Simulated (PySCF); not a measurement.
Gas-phase reaction: 2 Ge₃H₈ + 2 H → 3 Ge₂H₆

Computed with PySCF and rigid-rotor harmonic-oscillator thermochemistry at 1 bar. † marks an energy on the PBE0/def2-TZVP geometry and frequencies; other levels use their own. CCSD(T) freezes the core. 6-31G* has spherical d functions here. Open shells (unrestricted): H (multiplicity 2); the rest are closed-shell singlets. Ge: all electrons, no relativistic terms. CCSD(T) isn't extrapolated to the basis-set limit.

PBE0/def2-TZVP gives ΔH°(298 K) = -393 kJ.

What do LDA/def2-TZVP†, CCSD(T)/def2-SVP†, HF/6-31G* give?

LDA/def2-TZVP†: -427 kJ; CCSD(T)/def2-SVP†: -400 kJ; HF/6-31G*: -323 kJ. For scale, ΔH°(298 K) is -393 kJ at this level, -409 kJ at ωB97M-V/def2-TZVP†, and runs from -427 to -323 kJ over the 18 levels computed († marks an energy on the PBE0/def2-TZVP geometry).
